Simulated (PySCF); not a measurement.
Gas-phase reaction: 2 GaHCl₂ = 2 GaCl + H₂ + 2 Cl

Energies from PySCF (xtb for GFN2), thermal terms from the rigid-rotor harmonic-oscillator model, ideal gas at 1 bar. † marks an energy on the PBE0/def2-TZVP geometry and frequencies; other levels use their own. 6-31G* has spherical d functions here. Open shells (unrestricted): Cl (multiplicity 2, electronic degeneracy 6); the rest are closed-shell singlets. GFN2 has no spin-polarisation term. Spin-orbit splitting is ignored; it lowers the true energy and changes the entropy of Cl. B3LYP is the form with VWN-RPA correlation. Ga: all electrons, no relativistic terms. GaHCl₂: computed as isolated molecules; such fragments, hydroxides, amides, oligomers or adducts are transient or little studied in the gas. The harmonic model lacks anharmonicity and excited electronic states, which grow with temperature; levels with a mode under 35 cm⁻¹ are left out.

```
level               ΔE electronic, kJ  ΔH°(298 K), kJ  ΔS°(298 K), J/K  ΔG°(1800 K), kJ
------------------  -----------------  --------------  ---------------  ---------------
B3LYP/6-31G*                      542             537              345              -85
B3LYP/def2-TZVP†                  576             570              347              -56
GFN2-xTB                          646             642              340               36
HF/6-31G*                         484             477              350             -155
HF/def2-TZVP†                     513             507              347             -119
PBE0/def2-QZVP†                   654             648              347               22
PBE0/def2-SVP†                    667             660              347               35
PBE0/def2-TZVP                    655             648              347               23
LDA/def2-TZVP†                    778             771              347              146
ωB97X-V/def2-TZVP†                676             669              347               44
```
ΔH° is lowest at HF/6-31G* and highest at LDA/def2-TZVP†. No reference value is set beside these.
